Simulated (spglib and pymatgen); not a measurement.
Total pair distribution g(r) of the ideal crystal, all pairs weighted alike, broadened by a Gaussian of σ = 0.08 Å:

(r (Å), g(r)): (2.0, 0.00); (2.1, 0.18); (2.2, 1.81); (2.3, 3.88); (2.4, 1.75); (2.5, 0.17); (2.6, 0.01); (2.7, 0.16); (2.8, 1.08); (2.9, 2.73); (3.0, 4.07); (3.1, 2.86); (3.2, 0.91); (3.3, 0.50); (3.4, 0.19); (3.5, 0.35); (3.6, 0.81); (3.7, 0.57); (3.8, 0.56); (3.9, 1.04); (4.0, 1.98); (4.1, 1.68); (4.2, 0.36); (4.3, 0.02); (4.4, 0.01); (4.5, 0.23); (4.6, 1.38); (4.7, 1.70); (4.8, 0.46); (4.9, 0.41); (5.0, 1.49); (5.1, 1.55); (5.2, 1.64); (5.3, 1.47); (5.4, 0.51); (5.5, 0.59); (5.6, 1.00); (5.7, 1.28); (5.8, 0.78); (5.9, 0.12); (6.0, 0.05)

Question: Pick the candidate that matches the pair distribution.
(A) Pr(SiRh)2, I4/mmm (No. 139), a = b = 4.1065 Å, c = 10.1823 Å, α = β = γ = 90.00°
(B) Pr(FeSi)2, I4/mmm (No. 139), a = b = 4.0177 Å, c = 9.8024 Å, α = β = γ = 90.00°
(C) PrFeSi, P4/nmm, origin choice 1 (No. 129), a = b = 4.0575 Å, c = 7.0839 Å, α = β = γ = 90.00°
(D) Pr2AlSi, Amm2 (No. 38), a = 4.1270 Å, b = 4.5238 Å, c = 11.3952 Å, α = β = γ = 90.00°

Answer: C, PrFeSi, P4/nmm, origin choice 1 (No. 129), a = b = 4.0575 Å, c = 7.0839 Å, α = β = γ = 90.00°

Other candidates: Pr(FeSi)2, DFT-relaxed, Materials Project mp-5627; Pr2AlSi, DFT-relaxed, Materials Project mp-1219910; Pr(SiRh)2, DFT-relaxed, Materials Project mp-4815.

Coordinates from mp-1018895 of the Materials Project (computed, not measured). Worked out with spglib and pymatgen to 0.01 Å.
